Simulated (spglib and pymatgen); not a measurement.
# Pr$_{3}$Nb(Cl$_{3}$O$_{2}$)$_{2}$: one structure

```cif
data_Cl12Nb2O8Pr6
_chemical_formula_sum 'Pr6 Nb2 Cl12 O8'
_space_group_name_H-M_alt 'P63/m'
_space_group_IT_number 176
_space_group_name_Hall '-P 6c'
_cell_length_a 12.94552
_cell_length_b 12.94552
_cell_length_c 3.99645
_cell_angle_alpha 90.000
_cell_angle_beta 90.000
_cell_angle_gamma 120.000
loop_
_atom_site_label
_atom_site_type_symbol
_atom_site_symmetry_multiplicity
_atom_site_Wyckoff_symbol
_atom_site_fract_x
_atom_site_fract_y
_atom_site_fract_z
_atom_site_occupancy
Pr1 Pr 6 h 0.39542 0.11442 0.25000 1
Nb1 Nb 2 c 0.33333 0.66667 0.25000 1
Cl1 Cl 6 h 0.62809 0.06993 0.25000 1
Cl2 Cl 6 h 0.10401 0.24816 0.25000 1
O1 O 6 h 0.30746 0.50737 0.25000 1
O2 O 2 d 0.66667 0.33333 0.25000 1
```

**Question.** Compute the powder pattern for Cu Kα radiation (λ = 1.54184 Å).

**Answer.** Simulated powder pattern, Cu Kα, λ = 1.54184 Å (kinematic, ideal powder, no thermal factors, no anomalous dispersion; the 30 strongest lines at most, above 1 %, up to 2θ = 90°):

| 2θ (°) | d (Å) | I/Imax (%) | hkl |
|---|---|---|---|
| 7.89 | 11.211 | 66 | (1 0 -1 0) |
| 15.81 | 5.606 | 36 | (2 0 -2 0) |
| 20.96 | 4.237 | 100 | (2 1 -3 0)+(1 2 -3 0) |
| 23.81 | 3.737 | 12 | (3 0 -3 0) |
| 26.21 | 3.401 | 40 | (1 1 -2 1) |
| 27.41 | 3.254 | 65 | (2 0 -2 1) |
| 28.71 | 3.109 | 26 | (1 3 -4 0)+(3 1 -4 0) |
| 30.75 | 2.907 | 77 | (2 1 -3 1)+(1 2 -3 1) |
| 31.93 | 2.803 | 26 | (4 0 -4 0) |
| 32.81 | 2.730 | 21 | (3 0 -3 1) |
| 36.62 | 2.454 | 64 | (1 3 -4 1)+(3 1 -4 1) |
| 36.74 | 2.446 | 82 | (1 4 -5 0)+(4 1 -5 0) |
| 39.26 | 2.295 | 19 | (4 0 -4 1) |
| 41.76 | 2.163 | 58 | (3 2 -5 1)+(2 3 -5 1) |
| 42.68 | 2.119 | 12 | (4 2 -6 0)+(2 4 -6 0) |
| 43.37 | 2.087 | 26 | (4 1 -5 1)+(1 4 -5 1) |
| 45.39 | 1.998 | 30 | (0002) |
| 50.50 | 1.807 | 20 | (2 1 -3 2)+(1 2 -3 2) |
| 50.86 | 1.795 | 11 | (5 2 -7 0)+(2 5 -7 0) |
| 54.19 | 1.693 | 9.3 | (6 0 -6 1) |
| 54.85 | 1.674 | 24 | (3 4 -7 1)+(4 3 -7 1) |
| 56.56 | 1.627 | 9.6 | (4 0 -4 2) |
| 58.74 | 1.572 | 13 | (6 1 -7 1)+(1 6 -7 1) |
| 59.75 | 1.548 | 37 | (1 4 -5 2)+(4 1 -5 2) |
| 62.47 | 1.487 | 26 | (5 3 -8 1)+(7 0 -7 1) |
| 62.55 | 1.485 | 12 | (1 7 -8 0)+(7 1 -8 0) |
| 73.02 | 1.296 | 9.1 | (2 7 -9 1)+(7 2 -9 1) |
| 76.40 | 1.247 | 14 | (8 1 -9 1)+(1 8 -9 1) |
| 78.06 | 1.224 | 12 | (4 6 -10 1)+(6 4 -10 1) |
| 80.60 | 1.192 | 11 | (1 7 -8 2)+(7 1 -8 2) |

Coordinates from mp-560873 of the Materials Project (computed, not measured). Worked out with spglib and pymatgen to 0.01 Å.
